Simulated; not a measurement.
Unnamed-code run on a (001) slab of Ag (cut from a parent of space group no. 225; 4 atoms in the cell): self-consistent single point.

Method of the run: PBE (plane waves, PAW; the unnamed code).

```xyz
4
Lattice="2.9065 0.0000 0.0000 -2.9065 2.9065 0.0000 0.0000 0.0000 20.1657" Properties=species:S:1:pos:R:3 pbc="T T T"
Ag     0.0000     0.0000     9.0552
Ag    -1.4533     1.4533     7.0000
Ag     0.0000     0.0000    13.1657
Ag    -1.4533     1.4533    11.1105
```

Reference input (self-consistent single point, DFT, PBE, plane waves, default PAW files): basis.ecutwfc = 420 eV; kpoints.mp_grid.grid = 14 14 1; hamiltonian.xc = pbe; hamiltonian.pseudopotentials = {kind: paw} (the program's default PAW files); scf.occupations.method = fermi_dirac; scf.occupations.width = 0.1 eV. This run's input differs from it in these lines:

Input for the unnamed code:
```diff
@@ -12,3 +12,3 @@
 basis:
-  ecutwfc: 420.0 eV
+  ecutwfc: 355.0 eV
 kpoints:
```

Log, with long lists cut:

```
SCF iter   1: F=—  HF=-30361.335146 eV  |F-HF|=—  |Δ(HF+E_count)|=         —  Δρ=1.03e-3  dr2=5.62e-3  ethr=1.77e-3  ⟨swp⟩=7.4  Hψ=6815  notcnv=0  defer=14
all-band conjugate gradients solve this SCF's bands
preconditioner: auto → LDOS
SCF iter   2: F=—  HF=-30361.338375 eV  |F-HF|=—  |Δ(HF+E_count)|=   3.23e-3  Δρ=7.71e-4  dr2=1.20e-3  ethr=7.39e-6  ⟨swp⟩=2.5  Hψ=3484  notcnv=0  defer=45
SCF iter   3: F=—  HF=-30361.338224 eV  |F-HF|=—  |Δ(HF+E_count)|=   1.51e-4  Δρ=5.07e-4  dr2=3.94e-4  ethr=1.58e-6  ⟨swp⟩=2.0  Hψ=2892  notcnv=0  defer=45
SCF iter   4: F=—  HF=-30361.338127 eV  |F-HF|=—  |Δ(HF+E_count)|=   9.71e-5  Δρ=8.08e-5  dr2=1.90e-5  ethr=5.18e-7  ⟨swp⟩=2.0  Hψ=2331  notcnv=0  defer=45
SCF iter   5: F=—  HF=-30361.338127 eV  |F-HF|=—  |Δ(HF+E_count)|=  2.36e-10  Δρ=2.46e-5  dr2=8.85e-7  ethr=2.49e-8  ⟨swp⟩=2.0  Hψ=2397  notcnv=0  defer=45
SCF iter   6: F=-30361.338127 eV  HF=-30361.338127 eV  |F-HF|=3.12e-8  |Δ(HF+E_count)|=   3.53e-7  Δρ=6.56e-6  dr2=8.42e-8  ethr=1.32e-10  ⟨swp⟩=12.2  Hψ=7859  notcnv=0
SCF 1 converged in 6 iterations: F = -30361.338127 eV  dr2 = 8.42e-8
Free energy (F): -30361.338127 eV
Internal energy: -30361.298748 eV  (E = F + TS)
E sigma→0 (E₀):  -30361.318438 eV
Entropy (-TS):   -0.039379 eV (-9.845 meV/atom)
Fermi energy:    4.461892 eV
--- Forces (eV/Å), atoms counted from 1 ---
  atom   1  Ag    -0.00000000     0.00000000    -0.12244762
  atom   2  Ag    -0.00000000     0.00000000    -0.02466089
  atom   3  Ag     0.00000000     0.00000000     0.02466089
  atom   4  Ag     0.00000000     0.00000000     0.12244762
--- Stress (GPa, compression-positive) ---
       -0.267998      -0.000000       0.000000
       -0.000000      -0.267998       0.000000
        0.000000       0.000000       0.376452
  P = ⅓ Tr σ = -0.0532 GPa (-0.532 kbar)
  The stress holds the Pulay correction. Without it, at fixed plane waves, as pw.x and ABINIT print it: P = -0.2455 GPa
```

The run converged in 6 iterations. Against the reference run the free energy goes up by 2.9 meV/atom and the largest force moves little (0.123 to 0.122 eV/Å).

The starting cell has typed, rounded lattice constants, without a prior relaxation at this level. The slab is cut from that crystal, and its faces are unrelaxed. Its lattice was rescaled by up to half a per cent. The cutoff lies below the one recommended for these files.
